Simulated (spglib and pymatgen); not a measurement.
Space group Cmcm (No. 63); a = 5.488 Å, b = 8.151 Å, c = 6.512 Å, α = β = γ = 90.00°

| atom | site | symmetry | x | y | z |
|---|---|---|---|---|---|
| Zn | 4a | 2/m.. | 0.0000 | 0.0000 | 0.0000 |
| Se | 4c | m2m | 0.0000 | 0.3512 | 0.2500 |
| O | 8g | ..m | 0.2461 | 0.4732 | 0.2500 |
| O | 8f | m.. | 0.0000 | 0.2442 | 0.0373 |

Q: List all atoms of the conventional cell.

A: 24 atoms, in fractional coordinates:

| atom | x | y | z |
|---|---|---|---|
| Zn | 0.0000 | 0.0000 | 0.0000 |
| Zn | 0.0000 | 0.0000 | 0.5000 |
| Zn | 0.5000 | 0.5000 | 0.0000 |
| Zn | 0.5000 | 0.5000 | 0.5000 |
| Se | 0.0000 | 0.3512 | 0.2500 |
| Se | 0.0000 | 0.6488 | 0.7500 |
| Se | 0.5000 | 0.1488 | 0.7500 |
| Se | 0.5000 | 0.8512 | 0.2500 |
| O | 0.2461 | 0.4732 | 0.2500 |
| O | 0.2461 | 0.5268 | 0.7500 |
| O | 0.2539 | 0.0268 | 0.7500 |
| O | 0.2539 | 0.9732 | 0.2500 |
| O | 0.7461 | 0.0268 | 0.7500 |
| O | 0.7461 | 0.9732 | 0.2500 |
| O | 0.7539 | 0.4732 | 0.2500 |
| O | 0.7539 | 0.5268 | 0.7500 |
| O | 0.0000 | 0.2442 | 0.0373 |
| O | 0.0000 | 0.2442 | 0.4627 |
| O | 0.0000 | 0.7558 | 0.5373 |
| O | 0.0000 | 0.7558 | 0.9627 |
| O | 0.5000 | 0.2558 | 0.5373 |
| O | 0.5000 | 0.2558 | 0.9627 |
| O | 0.5000 | 0.7442 | 0.0373 |
| O | 0.5000 | 0.7442 | 0.4627 |

The structure is the DFT-relaxed one (GGA, GGA+U or r2SCAN) of Materials Project entry mp-754358. By spglib and pymatgen, symprec 0.01 Å.
